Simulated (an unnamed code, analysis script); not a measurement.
# EuMg2Sb2: magnetic anisotropy by several levels

Which way do the moments of EuMg2Sb2 point, and how firm is the answer?

Main program and level: unnamed code; PBE with U = 6 eV on Eu f, PAW set soft_2.

Experimental background.

For EuMg2Sb2, trigonal CaAl2Si2-type (flux-grown single crystal, 1.8 K), “A-type antiferromagnetic order in semiconducting EuMg2Sb2 single crystals” (2022, arxiv:2204.05261) gives, by isothermal magnetization up to 5.5 T: moment (saturation moment per Eu, both field directions) 7 ± 0.5 μB [field-induced saturation moment above the critical fields, not the zero-field ordered …].

## (1) Starting point

It takes space group P-3m1 (No. 164, trigonal). The conventional cell has a = 4.695 Å, b = 4.695 Å, c = 7.724 Å, α = 90.00°, β = 90.00°, γ = 120.00°. Nearest to Eu lie 6 Sb at 3.34 Å. Nearest to Mg lie 4 Sb at 2.86 to 2.92 Å. Nearest to Sb lie 4 Mg at 2.86 to 2.92 Å and 3 Eu at 3.34 Å. Farther neighbours are not listed.

## (2) Collinear start 1: ferro +

The order that a run ends on hangs on its start, so several orders are typed, some in doubled cells, and the lowest is carried on. The program's own search can turn an unstable start over.

The input, input.yaml:

```yaml
crystal:
  lattice:
    - [4.695, 0.0, 0.0]
    - [-2.3475, 4.0659892708, 0.0]
    - [0.0, 0.0, 7.724]
  atoms:
    - { symbol: Eu, position: [0.0, 0.0, 0.0], spin: 7.0 }
    - { symbol: Mg, position: [0.3333333333, 0.6666666667, 0.6308] }
    - { symbol: Mg, position: [0.6666666667, 0.3333333333, 0.3692] }
    - { symbol: Sb, position: [0.6666666667, 0.3333333333, 0.7471] }
    - { symbol: Sb, position: [0.3333333333, 0.6666666667, 0.2529] }
magnetization:
  spin_polarized: true
kpoints:
  mp_grid: { grid: [8, 8, 4] }
hamiltonian:
  xc: pbe
  hubbard: { sites: [{ species: Eu, l: f, u_eff: 6.0 }] }
scf:
  occupations: { method: fermi_dirac, width: 0.05 }
  max_iter: 120
  convergence: { dr2_threshold: 1.0e-08 }
output:
  write_density: true
  write_potential: true
  elf: true
  volumetric_format: npy
```

The run is started by

```bash
$ dft run input.yaml --threads 2 --pin off --max-ram 8192MiB --backend cpu --events-out ev --progress --plain --runs-dir out
```

Numbers of over 12 decimals in the logs are rounded to 6 here.

What it wrote:

```text
Eu: projections on atomic orbitals take those of the free atom [Kr 4d10] 4f7 5s2 5p6 5d0 6s2, of charge +0.00 (hamiltonian.pseudopotentials.projection_atoms); the dataset's partial waves leave at most 1.0e-3 of an orbital's norm unspanned inside its sphere
Mg: projections on atomic orbitals take those of the free atom [He] 2s2 2p6 3s2, of charge +0.00 (hamiltonian.pseudopotentials.projection_atoms); the dataset's partial waves leave at most 2.0e-8 of an orbital's norm unspanned inside its sphere
Sb: projections on atomic orbitals take those of the free atom [Kr] 4d10 5s2 5p3, of charge +0.00 (hamiltonian.pseudopotentials.projection_atoms); the dataset's partial waves leave at most 3.6e-6 of an orbital's norm unspanned inside its sphere
Engine: dft, aarch64-unknown-linux-gnu
Pseudopotentials: kind: paw
Pseudopotential: Eu, paw, valence charge 17, recommended cutoff 420 eV (normal), Eu.paw
Pseudopotential: Mg, paw, valence charge 10, recommended cutoff 420 eV (normal), Mg.paw
Pseudopotential: Sb, paw, valence charge 15, recommended cutoff 420 eV (normal), Sb.paw
Functional definition: PBE
  parameter kappa = 0.804
  parameter beta = 0.066725
  exchange = pbe_x(kappa = kappa, mu = beta*pi^2/3)
  correlation = pbe_c(beta = beta)
Crystal: 5 atoms, lattice volume = 147.450 Å³
Basis set: ecut = 420 eV, 2875 PW (Γ)
Bands: 47, of which v1, the nominal top of the filled ones, is band 34 counted from 1 (33 counted from 0)
Symmetry: 12 space group operations
Space group: P-3m1 (ITA 164), of the structure as read, at distance tolerance 5.3e-5 Å
Magnetic group: BNS 164.85 (UNI 1315), of the structure as read, at distance tolerance 5.3e-5 Å
k-points: 35 of 256
Non-local potential: Eu, projectors of the file, l = 0: 3, l = 1: 2, l = 2: 2, l = 3: 3
Non-local potential: Mg, projectors of the file, l = 0: 3, l = 1: 2, l = 2: 1
Non-local potential: Sb, projectors of the file, l = 0: 2, l = 1: 2, l = 2: 2, l = 3: 2
PAW form: soft (Blöchl's): semilocal exchange-correlation on the pseudo side does not see the compensation charge
PAW one-centre angular grid: Eu, 590 points (default); XC on 64 Gauss nodes
PAW one-centre angular grid: Mg, 110 points (default); XC on 64 Gauss nodes
PAW one-centre angular grid: Sb, 590 points (default); XC on 64 Gauss nodes
Initial density: superposition of atomic densities (chi_scale 0.1, normalization cell, long waves kept (reshape's long-wave potential 0.10 eV rms))
Initial wavefunctions: pseudopotential atomic-orbital guess
Functional: x = pbe(κ = 0.804, μ = 0.219515), c = pbe(β = 0.066725)
SCF iter   1: F=—  HF=-25585.218219 eV  |F-HF|=—  |Δ(HF+E_count)|=         —  Δρ=4.22e-2 (↑4.22e-2 ↓2.33e-2)  dr2=3.55e0  dr2_m=6.63e-1  M=7.000 μB ∫|m|=7.147 μB  β_m=0.30  ethr=3.10e-3  ⟨swp⟩=6.9  Hψ=14543  notcnv=0  defer=15
preconditioner: auto → Resta (q_TF=auto, 2.392 Å⁻¹)  ε∞=4.1  [insulator: Δε(μ)=0.331 eV  Ē_g=8.353 eV  σ=0.050 eV  W_gap=0.53  n_scr=34 (ndim 8)  ℏωp=14.7 eV  f_vac=0.008  D(μ)=0.14/eV (n_scr^D=0)  ε∞_Penn≈4.1]
spin=Collinear: Resta preconditioning applied to the charge; magnetization (m = ρ↑ − ρ↓) channel mixes plain (no charge-response kernel on spin).
SCF iter   2: F=—  HF=-25585.349235 eV  |F-HF|=—  |Δ(HF+E_count)|=   1.31e-1  Δρ=2.39e-2 (↑2.39e-2 ↓1.54e-2)  dr2=1.20e0  dr2_m=2.50e-1  M=7.000 μB ∫|m|=7.151 μB  β_m=0.45  ethr=3.10e-3  ⟨swp⟩=3.9  Hψ=7131  notcnv=0  defer=2
SCF iter   3: F=—  HF=-25586.415498 eV  |F-HF|=—  |Δ(HF+E_count)|=    1.07e0  Δρ=8.74e-3 (↑8.74e-3 ↓5.83e-3)  dr2=2.02e-1  dr2_m=3.01e-2  M=7.000 μB ∫|m|=7.186 μB  β_m=0.64  ethr=1.78e-3  ⟨swp⟩=4.2  Hψ=8904  notcnv=0
SCF iter   4: F=—  HF=-25586.658071 eV  |F-HF|=—  |Δ(HF+E_count)|=   2.43e-1  Δρ=1.32e-3 (↑1.32e-3 ↓1.32e-3)  dr2=1.46e-2  dr2_m=2.16e-4  M=7.000 μB ∫|m|=7.207 μB  β_m=0.74  ethr=3.01e-4  ⟨swp⟩=5.4  Hψ=8561  notcnv=0  defer=5
SCF iter   5: F=—  HF=-25586.662091 eV  |F-HF|=—  |Δ(HF+E_count)|=   4.02e-3  Δρ=6.59e-4 (↑6.59e-4 ↓5.48e-4)  dr2=2.92e-3  dr2_m=4.44e-5  M=7.000 μB ∫|m|=7.208 μB  β_m=0.87  ethr=2.18e-5  ⟨swp⟩=2.8  Hψ=4783  notcnv=0
SCF iter   6: F=—  HF=-25586.663700 eV  |F-HF|=—  |Δ(HF+E_count)|=   1.61e-3  Δρ=1.56e-4 (↑1.56e-4 ↓1.52e-4)  dr2=2.33e-4  dr2_m=2.54e-6  M=7.000 μB ∫|m|=7.209 μB  β_m=0.90  ethr=4.36e-6  ⟨swp⟩=2.2  Hψ=4704  notcnv=0
SCF iter   7: F=—  HF=-25586.663812 eV  |F-HF|=—  |Δ(HF+E_count)|=   1.12e-4  Δρ=9.83e-5 (↑9.83e-5 ↓5.60e-5)  dr2=4.49e-5  dr2_m=1.79e-6  M=7.000 μB ∫|m|=7.211 μB  β_m=0.95  ethr=3.48e-7  ⟨swp⟩=2.1  Hψ=5410  notcnv=0
Initial density: handed on by an earlier stage of this run
iter 1 solved again at ethr=7.04e-8 eV; its pass at ethr=1.49e-6 eV (dr2=4.71e-5 eV) is discarded
SCF iter   1: F=—  HF=-25586.663813 eV  |F-HF|=—  |Δ(HF+E_count)|=         —  Δρ=8.71e-5 (↑8.71e-5 ↓5.57e-5)  dr2=4.16e-5  dr2_m=1.20e-6  M=7.000 μB ∫|m|=7.211 μB  ethr=7.04e-8  ⟨swp⟩=3.0  Hψ=27412  notcnv=0
iteration 1: the SCF starts in the orbital order of the open f shells that the search before it chose, by its bands or by converging an SCF in each of two, with that order's moments; no other order was found more than 0.2 meV higher (one found slightly lower counts as degenerate)
preconditioner: auto → Resta (q_TF=auto, 2.392 Å⁻¹)  ε∞=4.3  [insulator: Δε(μ)=0.486 eV  Ē_g=8.053 eV  σ=0.050 eV  W_gap=0.98  n_scr=34 (ndim 8)  ℏωp=14.7 eV  f_vac=0.027  D(μ)=0.00/eV (n_scr^D=0)  ε∞_Penn≈4.3]
spin=Collinear: Resta preconditioning applied to the charge; magnetization (m = ρ↑ − ρ↓) channel mixes plain (no charge-response kernel on spin).
SCF iter   2: F=—  HF=-25586.663876 eV  |F-HF|=—  |Δ(HF+E_count)|=   6.37e-5  Δρ=8.56e-5 (↑8.56e-5 ↓5.72e-5)  dr2=1.48e-4  dr2_m=9.93e-7  M=7.000 μB ∫|m|=7.211 μB  β_m=0.30  ethr=6.21e-8  ⟨swp⟩=2.2  Hψ=5112  notcnv=0
SCF iter   3: F=—  HF=-25586.663853 eV  |F-HF|=—  |Δ(HF+E_count)|=   2.35e-5  Δρ=3.00e-5 (↑3.00e-5 ↓2.93e-5)  dr2=3.88e-5  dr2_m=4.41e-9  M=7.000 μB ∫|m|=7.211 μB  β_m=0.41  ethr=6.21e-8  ⟨swp⟩=2.1  Hψ=4177  notcnv=0
SCF iter   4: F=—  HF=-25586.663845 eV  |F-HF|=—  |Δ(HF+E_count)|=   7.46e-6  Δρ=7.18e-6 (↑5.98e-6 ↓7.18e-6)  dr2=1.10e-6  dr2_m=2.85e-9  M=7.000 μB ∫|m|=7.211 μB  β_m=0.43  ethr=5.80e-8  ⟨swp⟩=1.8  Hψ=3483  notcnv=0
SCF iter   5: F=—  HF=-25586.663845 eV  |F-HF|=—  |Δ(HF+E_count)|=   2.90e-8  Δρ=4.09e-6 (↑4.09e-6 ↓3.76e-6)  dr2=9.96e-8  dr2_m=3.55e-9  M=7.000 μB ∫|m|=7.211 μB  β_m=0.70  ethr=1.65e-9  ⟨swp⟩=2.0  Hψ=4022  notcnv=0
SCF iter   6: F=—  HF=-25586.663846 eV  |F-HF|=—  |Δ(HF+E_count)|=   1.03e-7  Δρ=9.39e-7 (↑8.91e-7 ↓9.39e-7)  dr2=1.19e-8  dr2_m=2.55e-11  M=7.000 μB ∫|m|=7.211 μB  β_m=0.80  ethr=1.49e-10  ⟨swp⟩=2.0  Hψ=5073  notcnv=0
SCF iter   7: F=-25586.663846 eV  HF=-25586.663846 eV  |F-HF|=1.53e-9  |Δ(HF+E_count)|=   1.61e-8  Δρ=3.89e-7 (↑3.89e-7 ↓2.83e-7)  dr2=1.00e-9  dr2_m=4.12e-11  M=7.000 μB ∫|m|=7.211 μB  ethr=1.49e-11  ⟨swp⟩=5.2  Hψ=9293  notcnv=0
SCF 1 converged in 7 iterations: F = -25586.663846 eV  dr2 = 1.00e-9
  greatest PAW one-centre occupation: 1.000 electrons in one spin orbital (limit 2), on the Mg atom at site 2 (counted from 0), in its partial waves of l = 0
SCF converged after 14 iterations (7 of them in the search for the orbital order of the open f shells)
Magnetization: 7.0000 μB (37.0000 up, 30.0000 down)
Absolute magnetization: 7.2126 μB (∫|ρ↑−ρ↓|, with the PAW one-centre terms)
Spin contamination: 0.0123 ħ² per cell (⟨S²⟩ above its minimum at these occupations)
Per-site moments (μB) at R_I (Å): [(6.941751, 1.378234), (-0.00798186, 1.177947), (-0.00798186, 1.177947), (-0.023716, 1.177947), (-0.023716, 1.177947)]
Free energy (F): -25586.663846 eV
Harris-Foulkes:  -25586.663846 eV  (|F-HF|=1.53e-9)
Internal energy: -25586.663796 eV  (E = F + TS)
E sigma→0 (E₀):  -25586.663821 eV
Entropy (-TS):   -0.000050 eV (-0.010 meV/atom)
Fermi energy:    8.185724 eV
--- Per-component energies (eV) ---
  E_band       = -1110.226087
  E_kinetic    = 917.295004
  E_local      = -8836.484356  (includes V_loc(G=0)·N_el)
  E_nonlocal   = 1398.891903
  E_hartree    = 3590.647475
  E_xc         = -511.720819
  E_vxc        = -469.984713  (∫ρ·V_xc dr)
  E_hubbard    = 0.075125  (on-site DFT+U / exact-exchange correction)
  E_vhub       = -20.827901  (the Hubbard potential's part of the band-sum identity)
  E_paw        = -16131.647698  (= ΣΔE_a)
  E_vpaw       = -1280.410723  (= ΣTr[D̂ρ^β])
  E_aug_tail   = -0.000010  (compensation charges beyond the density's cutoff)
  E_ewald      = -6013.720419
  E_smearing   = -0.000050  (= −TS)
  E_closure    = 0.000000  (closes the sum)
  Σ components = -25586.663846   (vs F -25586.663846, Δ=0.00e0)
--- Band table (eV; the first three rows and the last of 70) ---
  k-point 0 ↑: bands = [... 30 lower, 5.8483, 5.8999, 6.5739, 6.5739, 7.8934, 7.8934, 7.9661, 9.4019, ... 9 higher]
  k-point 1 ↑: bands = [... 30 lower, 5.8493, 5.8999, 6.6855, 6.6855, 6.9182, 7.6621, 7.6621, 9.2931, ... 9 higher]
  k-point 2 ↑: bands = [... 30 lower, 5.8504, 5.8999, 6.0806, 6.8561, 6.8561, 7.3911, 7.3911, 9.2458, ... 9 higher]
  k-point 34 ↓: bands = [... 30 lower, 9.7908, 10.0467, 11.0915, 11.6560, 12.1496, 12.1720, 12.7388, 13.3954, ... 9 higher]
Occupation matrices written to <dir>
```

The job ended after 31 s (2 threads of Arm Neoverse V2, shared host; peak memory 0.69 GiB).

Reading the cycles: dr2 is the Hartree energy of the density residual (eV), the measure of convergence; HF is the Harris–Foulkes estimate of the energy, which meets the free energy F at convergence.

It ends ferromagnetic, with 6.94 μB on the largest site.

## (3) Collinear start 2: antiferro q=(0,1/2,0) +-

A self-consistent run from these starting moments shows which magnetic state they lead to.

input.yaml, the sections that differ from step 2:

```yaml
crystal:
  lattice:
    - [4.695, 0.0, 0.0]
    - [-4.695, 8.1319785416, 0.0]
    - [0.0, 0.0, 7.724]
  atoms:
    - { symbol: Eu, position: [0.0, 0.0, 0.0], spin: 7.0 }
    - { symbol: Eu, position: [0.0, 0.5, 0.0], spin: -7.0 }
    - { symbol: Mg, position: [0.3333333333, 0.3333333334, 0.6308] }
    - { symbol: Mg, position: [0.3333333333, 0.8333333333, 0.6308] }
    - { symbol: Mg, position: [0.6666666667, 0.1666666666, 0.3692] }
    - { symbol: Mg, position: [0.6666666667, 0.6666666666, 0.3692] }
    - { symbol: Sb, position: [0.6666666667, 0.1666666666, 0.7471] }
    - { symbol: Sb, position: [0.6666666667, 0.6666666666, 0.7471] }
    - { symbol: Sb, position: [0.3333333333, 0.3333333334, 0.2529] }
    - { symbol: Sb, position: [0.3333333333, 0.8333333333, 0.2529] }
kpoints:
  mp_grid: { grid: [8, 4, 4] }
# magnetization, hamiltonian, scf: as in step 2
# output: removed
```

What it wrote:

```text
[...]
Crystal: 10 atoms, lattice volume = 294.900 Å³
Basis set: ecut = 420 eV, 5761 PW (Γ)
Bands: 89, of which v1, the nominal top of the filled ones, is band 67 counted from 1 (66 counted from 0)
Symmetry: 4 space group operations
[...]
k-points: 46 of 128
[...]
Free energy (F): -51173.327658 eV
[...]
Internal energy: -51173.327620 eV  (E = F + TS)
E sigma→0 (E₀):  -51173.327639 eV
Entropy (-TS):   -0.000038 eV (-0.004 meV/atom)
Fermi energy:    8.199712 eV
[...]
Occupation matrices written to <dir>
[key lines of the parts left out:]
SCF converged after 14 iterations (7 of them in the search for the orbital order of the open f shells)
Magnetization: -0.0000 μB (67.0000 up, 67.0000 down)
```

Wall time 3 min (2 threads); peak memory 2 GiB.

It ends antiferromagnetic, with 6.95 μB on the largest site.

## (4) Which start is lowest

| typed order | atoms | final state | energy (meV/atom) | largest moment (μB) |
| --- | --- | --- | --- | --- |
| ferro + | 5 | ferromagnetic | 0.00 | 6.94 |
| antiferro q=(0,1/2,0) +- | 10 | antiferromagnetic | 0.00 | 6.95 |

The session goes on from the lowest state with moments found, typed ferro +.

Spin moment in the atom's sphere by atom:

| atom | spin moment in the atom's sphere (μB) |
| --- | --- |
| Eu1 | 6.94 |
| Mg2 | -0.01 |
| Mg3 | -0.01 |
| Sb4 | -0.02 |
| Sb5 | -0.02 |

Tables count atoms from 1; parts of the log count from 0.

The folder named start holds the saved collinear state.

## (5) Moments along [001], mesh 5×5×3

Spin–orbit coupling ties the moments to the lattice. One self-consistent run is made for each direction, alike in all else, and the energies are subtracted.

The input, input.yaml:

```yaml
crystal:
  lattice:
    - [4.695, 0.0, 0.0]
    - [-2.3475, 4.0659892708, 0.0]
    - [0.0, 0.0, 7.724]
  atoms:
    - { symbol: Eu, position: [0.0, 0.0, 0.0], spin: 6.94, spin_axis: [0.0, 0.0, 1.0] }
    - { symbol: Mg, position: [0.3333333333, 0.6666666667, 0.6308] }
    - { symbol: Mg, position: [0.6666666667, 0.3333333333, 0.3692] }
    - { symbol: Sb, position: [0.6666666667, 0.3333333333, 0.7471] }
    - { symbol: Sb, position: [0.3333333333, 0.6666666667, 0.2529] }
kpoints:
  mp_grid: { grid: [5, 5, 3] }
hamiltonian:
  xc: pbe
  hubbard: { sites: [{ species: Eu, l: f, u_eff: 6.0 }] }
scf:
  occupations: { method: fermi_dirac, width: 0.05 }
  max_iter: 120
  convergence: { dr2_threshold: 1.0e-08 }
basis:
  ecutwfc: 420.0
magnetization:
  noncollinear: true
  spin_orbit: true
output:
  hubbard: { sites: [{ species: Eu, l: f }] }
  write_density: true
  write_potential: true
  elf: true
  volumetric_format: npy
checkpoint:
  read: start
  write: ck
  compress: false
  write_wavefunctions: false
  write_every: 100000
```

What it wrote:

```text
Warning: checkpoint.read: spin treatment differs: saved collinear, current noncollinear; the saved charge density seeds this run and the saved magnetisation is carried along the axis that this deck's starting moments share; the saved density holds an absolute magnetisation of 7.2e0 μB; saved orbitals are not carried; the saved PAW projector densities are carried along that axis; the saved DFT+U occupations are carried along that axis
[...]
Crystal: 5 atoms, lattice volume = 147.450 Å³
Basis set: ecut = 420 eV, 2875 PW (Γ)
Bands: 82, of which v1, the nominal top of the filled ones, is band 67 counted from 1 (66 counted from 0)
Symmetry: 6 space group operations + 6 with time reversal
[...]
k-points: 12 of 75 (time reversal used)
Projection manifold: j_resolved (fully-relativistic pseudo-atomic orbitals)
[...]
Starting moments: Σ|m| = 6.94 μB on 1 of 5 sites; this step starts from the density that it was given
[...]
SCF iter   1: F=—  HF=-25600.731764 eV  |F-HF|=—  |Δ(HF+E_count)|=         —  Δρ=3.59e-3  dr2=4.54e-3  dr2_m=6.15e-4  ethr=1.33e-5  |M|=6.99e0 ∫|m|=7.20e0 μB  |m|>n=0.0e0 m-floor=0.0e0 τ_xc=1.5e-15 mc-row=0.0e0  β_m=0.30  ⟨swp⟩=5.2  Hψ=9139  notcnv=0  defer=1
[...]
spin=Noncollinear: Resta preconditioning applied to the charge; magnetization (m_x, m_y, m_z) channels mix plain (no charge-response kernel on spin).
SCF iter   2: F=—  HF=-25600.744235 eV  |F-HF|=—  |Δ(HF+E_count)|=   1.25e-2  Δρ=2.72e-3  dr2=3.13e-3  dr2_m=5.86e-4  ethr=6.77e-6  |M|=6.99e0 ∫|m|=7.19e0 μB  |m|>n=0.0e0 m-floor=0.0e0 τ_xc=8.2e-5 mc-row=0.0e0  β_m=0.51  ⟨swp⟩=2.8  Hψ=1716  notcnv=0
[...]
SCF iter  10: F=-25600.781451 eV  HF=-25600.781451 eV  |F-HF|=1.34e-9  |Δ(HF+E_count)|=   3.20e-8  Δρ=6.87e-7  dr2=6.72e-10  dr2_m=1.15e-11  ethr=1.49e-11  |M|=6.96e0 ∫|m|=7.17e0 μB  |m|>n=0.0e0 m-floor=0.0e0 τ_xc=5.4e-4 mc-row=0.0e0  ⟨swp⟩=6.8  Hψ=4863  notcnv=0
SCF 1 converged in 10 iterations: F = -25600.781451 eV  dr2 = 6.72e-10
[...]
SCF converged after 10 iterations
Magnetization: |M| = 6.9598 μB,  M = (+0.0000, -0.0000, +6.9598) μB
Absolute magnetization: 7.1670 μB (∫|m|, with the PAW one-centre terms)
  site 0: m = (+0.0000, -0.0000, +6.8976) μB, |m| = 6.8976 μB  (R = 1.38 Å)
  site 1: m = (-0.0000, -0.0000, -0.0078) μB, |m| = 0.0078 μB  (R = 1.18 Å)
  site 2: m = (-0.0000, -0.0000, -0.0078) μB, |m| = 0.0078 μB  (R = 1.18 Å)
  site 3: m = (-0.0000, -0.0000, -0.0232) μB, |m| = 0.0232 μB  (R = 1.18 Å)
  site 4: m = (-0.0000, +0.0000, -0.0232) μB, |m| = 0.0232 μB  (R = 1.18 Å)
Free energy (F): -25600.781451 eV
[...]
Internal energy: -25600.781081 eV  (E = F + TS)
E sigma→0 (E₀):  -25600.781266 eV
Entropy (-TS):   -0.000369 eV (-0.074 meV/atom)
Fermi energy:    8.309100 eV
[...]
--- Hubbard shell moments (per corrected site; Tr N, ν in electrons; μ in μ_B) ---
  shell 0: Tr N=6.9921  μ_S=(-0.0000, -0.0000, +6.9366)  μ_L=(-0.0000, +0.0000, +0.0140)  μ=(-0.0000, -0.0000, +6.9506)  ν=0.1927 along (-0.000, -0.000, +1.000)
--- Band table (eV; the first three rows and the last of 12) ---
  k-point 0: bands = [... 63 lower, 7.9283, 8.0742, 8.0970, 8.1264, 9.3425, 9.4076, 9.4193, 9.5824, ... 11 higher]
  k-point 1: bands = [... 63 lower, 7.2155, 7.4086, 7.5699, 7.7085, 9.2694, 9.3904, 9.9892, 9.9907, ... 11 higher]
  k-point 2: bands = [... 63 lower, 7.1419, 7.1583, 7.4931, 7.5077, 9.2708, 9.5399, 9.8802, 10.1799, ... 11 higher]
  k-point 11: bands = [... 63 lower, 6.2932, 6.3589, 6.6635, 6.7017, 9.4170, 9.6963, 10.1013, 10.3120, ... 11 higher]
Occupation matrices written to <dir>
--- Occupation matrices: 1 shell (run DFT+U table (all-electron-ortho-atomic); ε = 8.06e-4) ---
  Eu0 f_4F: site group D3d (-3m)
  Eu0 f_4F spinor Tr n = 6.9921  λ = 0.000 0.001 0.001 0.001 0.002 0.002 0.002 0.996 0.997 0.997 0.998 0.998 0.998 0.999  [4× x(x2-3y2) 0.25 E1/2u(0.75) | 3× z(x2-y2) 0.30 E1/2u(0.67) | 3× y(3x2-y2) 0.27 E1/2u(0.67) | 4× x(x2-3y2) 0.23 E1/2u(0.75)]
  Tr n, λ and their labels are of the run-group-symmetrised matrices; stabiliser: 12 of 24 elements of G0×{1,Θ} (closed), max defect 7.2e-15 at τ = 1.7e-4
```

Wall time 42 s (2 threads); peak memory 1.1 GiB.

It ends ferromagnetic, with 6.90 μB on the largest site. The orbital moment of Eu no. 1 has a size of 0.014 μB.

Orbital moment of the d or f shell by atom:

| atom | x (μB) | y (μB) | z (μB) | size |
| --- | --- | --- | --- | --- |
| Eu1 | 0.0000 | 0.0000 | 0.0140 | 0.0140 |

## (6) Moments along [100], mesh 5×5×3

input.yaml: that of step 5 with these lines changed.

```diff
@@ -6,3 +6,3 @@
   atoms:
-    - { symbol: Eu, position: [0.0, 0.0, 0.0], spin: 6.94, spin_axis: [0.0, 0.0, 1.0] }
+    - { symbol: Eu, position: [0.0, 0.0, 0.0], spin: 6.94, spin_axis: [1.0, 0.0, 0.0] }
     - { symbol: Mg, position: [0.3333333333, 0.6666666667, 0.6308] }
@@ -27,6 +27,2 @@
   hubbard: { sites: [{ species: Eu, l: f }] }
-  write_density: true
-  write_potential: true
-  elf: true
-  volumetric_format: npy
 checkpoint:
```

What it wrote:

```text
[...]
Crystal: 5 atoms, lattice volume = 147.450 Å³
Basis set: ecut = 420 eV, 2875 PW (Γ)
Bands: 82, of which v1, the nominal top of the filled ones, is band 67 counted from 1 (66 counted from 0)
Symmetry: 4 space group operations
[...]
k-points: 24 of 75
Projection manifold: j_resolved (fully-relativistic pseudo-atomic orbitals)
[...]
k-point 1: bands = [... 63 lower, 7.2789, 7.2818, 7.6675, 7.6676, 9.2687, 9.3909, 9.9879, 9.9899, ... 11 higher]
  k-point 2: bands = [... 63 lower, 7.1395, 7.1615, 7.4929, 7.5068, 9.2700, 9.5407, 9.8793, 10.1807, ... 11 higher]
  k-point 23: bands = [... 63 lower, 6.4068, 6.4737, 6.8725, 6.8922, 9.5460, 9.8341, 9.9783, 10.2458, ... 11 higher]
Occupation matrices written to <dir>
[...]
Eu0 f_4F: site group D3d (-3m)
[...]
[key lines of the parts left out:]
SCF converged after 10 iterations
Magnetization: |M| = 6.9596 μB,  M = (+6.9596, -0.0000, -0.0000) μB
Free energy (F): -25600.781553 eV
Fermi energy:    8.311212 eV
```

It took 74 s on 2 threads; peak memory 1.4 GiB.

It ends ferromagnetic, with 6.90 μB on the largest site. The orbital moment of Eu no. 1 has a size of 0.014 μB.

(Continued in part 2 of 2.)

[Logs and program files are shortened in this print: banners, set-up blocks, solver, clock and traceback lines can be left out without a mark of their own.]

[Logs are printed without paths, hosts, clocks, repeated set-up lines and the standing remarks that a program may print on its own settings, such as how far it seeks lower states.]

[Hosts, paths, dates, database ids (printed as entryN), source tags and the programs' standing remarks are cut or masked in the printed files.]
